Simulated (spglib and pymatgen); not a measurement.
Here is the system:

```cif
data_Cu4Eu4Nd4S12
_chemical_formula_sum 'Nd4 Eu4 Cu4 S12'
_space_group_name_H-M_alt 'P 1'
_space_group_IT_number 1
_cell_length_a 11.03674
_cell_length_b 4.04315
_cell_length_c 11.42447
_cell_angle_alpha 90.000
_cell_angle_beta 90.000
_cell_angle_gamma 90.000
loop_
_space_group_symop_operation_xyz
  'x, y, z'
loop_
_atom_site_label
_atom_site_type_symbol
_atom_site_fract_x
_atom_site_fract_y
_atom_site_fract_z
_atom_site_occupancy
Nd1 Nd 0.01165 0.25000 0.81663 1
Nd2 Nd 0.98835 0.75000 0.18337 1
Nd3 Nd 0.48835 0.75000 0.31663 1
Nd4 Nd 0.51165 0.25000 0.68337 1
Eu1 Eu 0.68304 0.25000 0.00455 1
Eu2 Eu 0.31696 0.75000 0.99545 1
Eu3 Eu 0.81696 0.75000 0.50455 1
Eu4 Eu 0.18304 0.25000 0.49545 1
Cu1 Cu 0.25591 0.25000 0.21367 1
Cu2 Cu 0.74409 0.75000 0.78633 1
Cu3 Cu 0.24409 0.75000 0.71367 1
Cu4 Cu 0.75591 0.25000 0.28633 1
S1 S 0.11584 0.25000 0.05743 1
S2 S 0.88416 0.75000 0.94257 1
S3 S 0.38416 0.75000 0.55743 1
S4 S 0.61584 0.25000 0.44257 1
S5 S 0.45145 0.25000 0.13844 1
S6 S 0.54855 0.75000 0.86156 1
S7 S 0.04855 0.75000 0.63844 1
S8 S 0.95145 0.25000 0.36156 1
S9 S 0.27711 0.25000 0.80859 1
S10 S 0.72289 0.75000 0.19141 1
S11 S 0.22289 0.75000 0.30859 1
S12 S 0.77711 0.25000 0.69141 1
```

### Question
What is the symmetry of this crystal? Give space group, standard cell and sites.

### Answer
Orthorhombic, point group mmm, Pearson symbol oP24; the primitive cell holds 24 atoms. Sites, in one of the equivalent choices of origin:

Space group Pnma (No. 62); a = 11.037 Å, b = 4.043 Å, c = 11.424 Å, α = 90.00°, β = 90.00°, γ = 90.00°

```json
[
 {"atom": "Nd", "site": "4c", "symmetry": ".m.", "x": "0.0116", "y": "0.2500", "z": "0.8166"},
 {"atom": "Eu", "site": "4c", "symmetry": ".m.", "x": "0.1830", "y": "0.2500", "z": "0.4955"},
 {"atom": "Cu", "site": "4c", "symmetry": ".m.", "x": "0.2559", "y": "0.2500", "z": "0.2137"},
 {"atom": "S", "site": "4c", "symmetry": ".m.", "x": "0.1158", "y": "0.2500", "z": "0.0574"},
 {"atom": "S", "site": "4c", "symmetry": ".m.", "x": "0.4515", "y": "0.2500", "z": "0.1384"},
 {"atom": "S", "site": "4c", "symmetry": ".m.", "x": "0.2229", "y": "0.7500", "z": "0.3086"}
]
```

The structure is the DFT-relaxed one (GGA, GGA+U or r2SCAN) of Materials Project entry mp-1191419. Worked out with spglib and pymatgen to 0.01 Å.
